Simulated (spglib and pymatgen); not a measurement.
# DyGaPt: one structure

The cell below is in an arbitrary setting: basis, origin, orientation and order of atoms are not standard.

```
CELL_PARAMETERS angstrom
      6.92156     4.41056     7.59159
      6.92156     0.00000    -7.59159
      0.00000     0.00000    -7.59159
ATOMIC_POSITIONS crystal
  Dy 0.77429 0.46407 0.79801
  Dy 0.27429 0.49215 0.76993
  Dy 0.27429 0.99215 0.37073
  Dy 0.77429 0.96407 0.39881
  Ga 0.77429 0.30417 0.33557
  Ga 0.77429 0.80417 0.18105
  Ga 0.27429 0.65205 0.98769
  Ga 0.27429 0.15205 0.83317
  Pt 0.77429 0.69918 0.95885
  Pt 0.77429 0.19918 0.76775
  Pt 0.27429 0.75704 0.20989
  Pt 0.27429 0.25704 0.40099
```

Question: Determine the space group and list the independent atoms.

Answer: Orthorhombic, point group mmm, Pearson symbol oP12; the primitive cell holds 12 atoms. Sites, in one of the equivalent choices of origin:

Space group Pnma (No. 62); a = 6.9216 Å, b = 4.4106 Å, c = 7.5916 Å, α = β = γ = 90.00°

| atom | site | symmetry | x | y | z |
|---|---|---|---|---|---|
| Dy | 4c | .m. | 0.4860 | 0.2500 | 0.1996 |
| Ga | 4c | .m. | 0.1739 | 0.7500 | 0.0773 |
| Pt | 4c | .m. | 0.2211 | 0.2500 | 0.9044 |

Structure: Materials Project mp-1095583, relaxed with DFT. (spglib and pymatgen; tolerance 0.01 Å.)
